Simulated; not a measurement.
Mean-square displacements in composition Ge5Sb27, cell Ge10Sb54, first heated far above this temperature, then brought to it, at a temperature that wasn't checked against the liquidus, so perhaps supercooled [in the run: mean temperature 803 K (target 780 K); density 5.89 g/cm³, volume +7 % from the start cell's; one k-point, which a denser mesh shifts by 0.0 GPa in pressure and 0.07 eV/Å in forces], at 803 K. These are PBE (plane waves, norm-conserving potentials) values and carry that method's errors.

```csv
t (ps),MSD Ge (Å²),MSD Sb (Å²)
0.024,0.016,0.009
0.033,0.029,0.017
0.051,0.065,0.040
0.072,0.118,0.076
0.108,0.215,0.154
0.159,0.354,0.276
0.231,0.534,0.440
0.339,0.849,0.681
0.495,1.32,1.07
0.723,1.95,1.63
1.056,2.83,2.46
1.542,4.11,3.61
2.250,5.75,5.19
3.285,7.99,7.60
4.800,11.5,11.1
```

Task: Which species diffuse, and with what coefficients (D = slope/6 at long times)?

Result: All species diffuse (liquid). D(Ge) = 3.7 × 10⁻⁵ cm²/s (± 19 % between four groups of atoms); D(Sb) = 3.9 × 10⁻⁵ cm²/s (± 10 % between four groups of atoms) (1 Å²/ps = 10⁻⁴ cm²/s; fit over 20 to 60 % of the run; no finite-size correction, which would raise a liquid's D by some tens of per cent).
